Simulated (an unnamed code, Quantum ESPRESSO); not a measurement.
# C(110), F on both faces: the 4πα/A at a withheld member of a series

Method. Quantum ESPRESSO 7.5, PBE, GBRV ultrasoft. All atoms relax in a periodic cell with 16 Å of vacuum in the starting cell; runs with a sawtooth field of 0 and 0.1 V/Å and a dipole correction follow on the relaxed atoms, and bands along a path. Fermi-Dirac smearing of 0.002 Ry. The slabs take the lattice constants of the bulk relaxed by the same program. The series steps the number of layers.

| number of layers | 4πα/A (Å) |
| --- | --- |
| 3 layers | 5.075 |
| 4 layers | 6.127 |
| 5 layers | 7.171 |
| 6 layers | 8.220 |
| 8 layers | 10.300 |
| 9 layers | 11.348 |
| 11 layers | 13.453 |

**Question.** What is the 4πα/A at 7 layers?

**Fit.** The rows at 6 layers and 8 layers give a slope of (10.300 − (8.220))/(8 − (6)) = 1.04, so a straight line gives 9.260 Å. A parabola through these and the row at 5 layers gives 9.263 Å.

**Check.** 9.251 Å. The line misses by +0.009 and the parabola by +0.012 Å. Both misses are under 5 % of the step from the nearer row.

**Limits.** Semilocal gaps are too small; no spin-orbit coupling; every broken bond is capped, which crowds large atoms; the ions are held in the field.

Wall times in the study that this comes from, which may hold more runs than are used here (PBE, 10 to 26 atoms), all on 4 MPI ranks of Arm Neoverse V2, shared host:

| program | run | k-mesh | cutoff | runs | wall time |
| --- | --- | --- | --- | --- | --- |
| Quantum ESPRESSO's pw.x | relaxation of atoms | 6×8×1 | 40 Ry | 8 | 92 s to 12 min each |
| Quantum ESPRESSO's pw.x | SCF | 6×8×1 | 40 Ry | 16 | 16 to 87 s each |
| Quantum ESPRESSO's pp.x | post-processing | – | – | 16 | 0.73 to 0.81 s each |
| Quantum ESPRESSO's pw.x | bands at fixed density | – | 40 Ry | 8 | 19 s to 1.8 min each |

Each time is that of one step. Some steps read the files of earlier runs, which need not all be listed here.
